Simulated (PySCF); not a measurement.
Gas-phase reaction: N2H2 ⇌ N2 + 2 H

Computed with PySCF (xtb for GFN2) and rigid-rotor harmonic-oscillator thermochemistry at 1 bar. 'Table' is the NASA 1993 thermochemical table (part measured, part estimated). † marks an energy on the PBE0/def2-TZVP geometry and frequencies; other levels use their own. MP2 freezes the core. Open shells (unrestricted): H (multiplicity 2); the rest are closed-shell singlets. GFN2 has no spin-polarisation term. MP2 isn't extrapolated to the basis-set limit; its ΔH°(298 K) is 160.4 kJ in def2-SVP and 189.7 kJ in def2-TZVPP. The harmonic model lacks anharmonicity and excited electronic states, which grow with temperature; levels with a mode under 35 cm⁻¹ are left out. The table's entry may be an old estimate for N2H2 (not checked at source).

log10 K (1 bar standard state):

| T (K) | table | BLYP/def2-TZVP† | GFN2-xTB | MP2/def2-SVP† | MP2/def2-TZVPP† | PBE/def2-TZVP† |
|---|---|---|---|---|---|---|
| 500 | -12.6 | -14.0 | -40.9 | -6.0 | -9.0 | -14.6 |
| 800 | -3.5 | -4.3 | -21.2 | 0.7 | -1.2 | -4.7 |
| 1200 | 1.7 | 1.2 | -10.1 | 4.6 | 3.3 | 1.0 |
| 2000 | 6.0 | 5.7 | -1.1 | 7.7 | 7.0 | 5.6 |
| 2500 | 7.2 | 7.1 | 1.6 | 8.7 | 8.1 | 7.0 |
Ten kJ in ΔG° is worth 1.04 decades in K at 500 K and 0.21 at 2500 K.
